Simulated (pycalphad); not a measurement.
An equivalent pycalphad script:

```python
from pycalphad import Database, equilibrium, calculate, variables as v
import numpy as np
db = Database('COST507.tdb')
comps = ['AL', 'FE', 'MN', 'VA']
phases = ['AL11MN4', 'AL12MN', 'AL13FE4', 'AL2FE', 'AL4MN', 'AL5FE2', 'AL5FE4', 'AL6MN', 'AL8MN5_D810', 'BCC_B2', 'CBCC_A12', 'CUB_A13', 'FCC_A1', 'HCP_A3', 'LIQUID']
eq = equilibrium(db, comps, phases, {v.X('FE'): 0.0022, v.X('MN'): 0.0058, v.T: np.arange(1850, 499, -75), v.P: 101325, v.N: 1}, output=['HM', 'SM'])
```

CALPHAD calculation (pycalphad, COST 507 light-alloy database (1999)), 1 atm. The data set is of 1999 and partly superseded. Phase fractions are per mole of atoms. Kinetics are ignored, which matters at the lower temperatures.

Results at three of the temperatures:

```
T = 1775.00 K, P = 101325 Pa, N = 1 mol of atoms
G = -108484 J/mol, H = 55054 J/mol, S = 92.13 J/(mol K)  (SER reference)
chemical potentials (J/mol): Al -107586, Fe -243988, Mn -210701
phase             fraction      x(Al)      x(Fe)      x(Mn)
LIQUID              1.0000     0.9920     0.0022     0.0058
```

```
T = 1700.00 K, P = 101325 Pa, N = 1 mol of atoms
G = -101626 J/mol, H = 52664 J/mol, S = 90.76 J/(mol K)  (SER reference)
chemical potentials (J/mol): Al -100744, Fe -234812, Mn -201856
phase             fraction      x(Al)      x(Fe)      x(Mn)
LIQUID              1.0000     0.9920     0.0022     0.0058
```

```
T = 1100.00 K, P = 101325 Pa, N = 1 mol of atoms
G = -51029 J/mol, H = 33560 J/mol, S = 76.90 J/(mol K)  (SER reference)
chemical potentials (J/mol): Al -50268, Fe -166724, Mn -137333
phase             fraction      x(Al)      x(Fe)      x(Mn)
LIQUID              1.0000     0.9920     0.0022     0.0058
```

Changes of the phase set, refined by bisection:

```
T (K)          phases above          phases below
-----  --------------------  --------------------
930.6                liquid          fcc + liquid
930.1          fcc + liquid  AL6MN + fcc + liquid
928.9  AL6MN + fcc + liquid           AL6MN + fcc
```

Database names, with the compositions (at.%) that they take in these runs: AL6MN: Al 86 Mn 9 Fe 4.
